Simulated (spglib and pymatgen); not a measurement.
Space group F-43m (No. 216); a = b = c = 7.0789 Å, α = β = γ = 90.00°

```
atom  site  symmetry       x       y       z
----  ----  --------  ------  ------  ------
Nd      4d      -43m  0.7500  0.7500  0.7500
In      4a      -43m  0.0000  0.0000  0.0000
Ni     16e       .3m  0.3735  0.3735  0.3735
```

All Nd atoms are moved by 0.15 Å along [100], the rest is kept.

### Question
Give the symmetry of the changed crystal and its independent sites.

### Answer
Orthorhombic, point group mm2 (order 4, from 24), Pearson symbol oI12. (No energy is implied.) Sites in one of the equivalent settings:

Space group Imm2 (No. 44); a = b = 5.0055 Å, c = 7.0789 Å, α = β = γ = 90.00°

```
atom  site  symmetry       x       y       z
----  ----  --------  ------  ------  ------
Nd      2b       mm2  0.0000  0.5000  0.2712
In      2a       mm2  0.0000  0.0000  0.0000
Ni      4d       m..  0.5000  0.2470  0.1265
Ni      4c       .m.  0.2530  0.0000  0.3735
```

Structure: Materials Project mp-1206218, relaxed with DFT. Worked out with spglib and pymatgen to 0.01 Å.
